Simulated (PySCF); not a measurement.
Gas-phase reaction: SnHF3 + 2 H2 ⇌ SnH2 + 3 HF

Energies from PySCF, thermal terms from the rigid-rotor harmonic-oscillator model, ideal gas at 1 bar. † marks an energy on the PBE0/def2-TZVP geometry and frequencies; other levels use their own. All species are closed-shell singlets. B3LYP is the form with VWN-RPA correlation. Sn: scalar-relativistic def2 core potential, no spin-orbit coupling. SnHF3, SnH2: computed as isolated molecules; such fragments, hydroxides, amides, oligomers or adducts are transient or little studied in the gas. The harmonic model lacks anharmonicity and excited electronic states, which grow with temperature; levels with a mode under 35 cm⁻¹ are left out.

ΔH° and ΔS° at 298 K: B3LYP/def2-TZVP† 220 kJ, 177 J/K; HF/def2-TZVP† 208 kJ, 177 J/K; PBE/def2-SVP 236 kJ, 174 J/K; PBE/def2-TZVP† 228 kJ, 177 J/K.

Q: With the heat capacities included, give log10 K (1 bar) at 600, 800, 1600, 2000, 2500 K from B3LYP/def2-TZVP†, HF/def2-TZVP†, PBE/def2-SVP, PBE/def2-TZVP†.

A: 
```json
[
 {"T (K)": "600", "B3LYP/def2-TZVP†": "-10.0", "HF/def2-TZVP†": "-9.0", "PBE/def2-SVP": "-11.6", "PBE/def2-TZVP†": "-10.8"},
 {"T (K)": "800", "B3LYP/def2-TZVP†": "-5.4", "HF/def2-TZVP†": "-4.7", "PBE/def2-SVP": "-6.6", "PBE/def2-TZVP†": "-6.0"},
 {"T (K)": "1600", "B3LYP/def2-TZVP†": "1.2", "HF/def2-TZVP†": "1.6", "PBE/def2-SVP": "0.5", "PBE/def2-TZVP†": "0.9"},
 {"T (K)": "2000", "B3LYP/def2-TZVP†": "2.5", "HF/def2-TZVP†": "2.8", "PBE/def2-SVP": "1.9", "PBE/def2-TZVP†": "2.3"},
 {"T (K)": "2500", "B3LYP/def2-TZVP†": "3.4", "HF/def2-TZVP†": "3.7", "PBE/def2-SVP": "2.9", "PBE/def2-TZVP†": "3.3"}
]
```
